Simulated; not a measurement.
Worked example: self-consistent single point of ZnPS3 (C2/m, 10 atoms in the cell) in the unnamed code.

Level of theory: PBE0, default PAW files made with PBE (plane waves; the unnamed code).

```
CELL_PARAMETERS angstrom
      2.99307    -5.18378     0.00000
      2.99307     5.18378     0.00000
     -1.97745     0.00000     7.19508
ATOMIC_POSITIONS crystal
  Zn 0.66696 0.33304 0.00000
  Zn 0.33304 0.66696 0.00000
  P  0.94928 0.94928 0.84698
  P  0.05072 0.05072 0.15302
  S  0.59711 0.92603 0.77620
  S  0.40289 0.07397 0.22380
  S  0.07397 0.40289 0.22380
  S  0.92603 0.59711 0.77620
  S  0.74503 0.74503 0.22360
  S  0.25497 0.25497 0.77640
```

Reference input (self-consistent single point, DFT, PBE0, plane waves, default PAW files made with PBE): basis.ecutwfc = 30.9 Ry; kpoints.mp_grid.grid = 3 3 2; hamiltonian.xc = pbe0; hamiltonian.pseudopotentials = {kind: paw} (the program's default PAW files); scf.occupations.method = fermi_dirac; scf.occupations.width = 0.0037 Ry. This run's input differs from it in these lines:

Input for the unnamed code:
```diff
@@ -18,3 +18,3 @@
 basis:
-  ecutwfc: 30.9 Ry
+  ecutwfc: 18.4 Ry
 kpoints:
```

Output (repeated stretches shortened):

```
   [... inner SCF lines left out ...]
SCF 1 stopped early in 6 iterations: F = -13563.000784 eV  dr2 = 8.94e-5
Functional: x = 0.75 pbe(κ = 0.804, μ = 0.2195149727645171) + 0.25 exact, c = pbe(β = 0.06672455060314922)
Exchange kernel: α = 0.2500, full range, Wigner–Seitz truncation, v(0) = 8717.8980 eV·Å³, q-mesh 3×3×2, nearest image of the exchange supercell L = 14.92 Å, …
SCF 2 stopped early in 7 iterations: F = -13569.262277 eV  dr2 = 1.11e-5
hybrid outer 1: dexx = +5.662e-2 eV, tail = 1.17e-4 eV
Exchange kernel: α = 0.2500, full range, Wigner–Seitz truncation, v(0) = 8717.8980 eV·Å³, q-mesh 3×3×2, nearest image of the exchange supercell L = 14.92 Å, …
SCF 3 converged in 6 iterations: F = -13569.262123 eV  dr2 = 1.62e-9
hybrid outer 2: dexx = +5.383e-6 eV, tail = 7.10e-8 eV, Δε = 3.77e-3 eV (about 1.02e-4 eV left of the loop's levels), ΔF = 7.41e-3 eV/Å (tail 9.08e-4)
hybrid SCF converged: 2 outer / 13 inner (+6 warm-up), last move |dexx| = 5.38e-6 eV, tail = 7.10e-8 eV
Stability not checked (fock_operator)
Free energy (F): -13569.262124 eV
Frozen-core exchange: fock
Internal energy: -13569.262124 eV  (E = F + TS)
E sigma→0 (E₀):  -13569.262124 eV
Fermi energy:    5.282776 eV
--- Forces (eV/Å), atoms counted from 1 ---
  atom   1  Zn    -0.00000000    -0.00416783     0.00000000
  atom   2  Zn     0.00000000     0.00416783    -0.00000000
  atom   3  P      0.00198919     0.00000000     0.17917029
  atom   4  P     -0.00198919    -0.00000000    -0.17917029
   [... lines left out ...]
  atom  10  S     -0.17945563     0.00000000     0.03180985
--- Stress (GPa, compression-positive) ---
       -0.430933      -0.000000       0.009258
       -0.000000      -0.387788      -0.000000
        0.009256      -0.000000      -0.513707
  P = ⅓ Tr σ = -0.4441 GPa (-4.441 kbar)
  The stress holds the Pulay correction. Without it, at fixed plane waves, as pw.x and ABINIT print it: P = -13.2051 GPa
```

The run converged, with 19 iterations in all over 3 SCF loops. Against the reference run the free energy goes up by 275 meV/atom, the pressure goes from -0.78 to -0.44 GPa, the largest force goes from 0.171 to 0.182 eV/Å and the gap on the mesh goes from 3.859 to 3.908 eV.

The starting cell comes from a database of computed structures (which also holds hypothetical and non-ambient phases and stackings), without a prior relaxation at this level. Its lattice was rescaled by a random factor within 2.5 % of one. The unnamed code's pressure includes its estimate of the finite-basis (Pulay) stress. Without the estimate this run gives -13.21 GPa. The cutoff lies below the one recommended for these files.

Cost on one core of a shared machine: roughly 60 s.
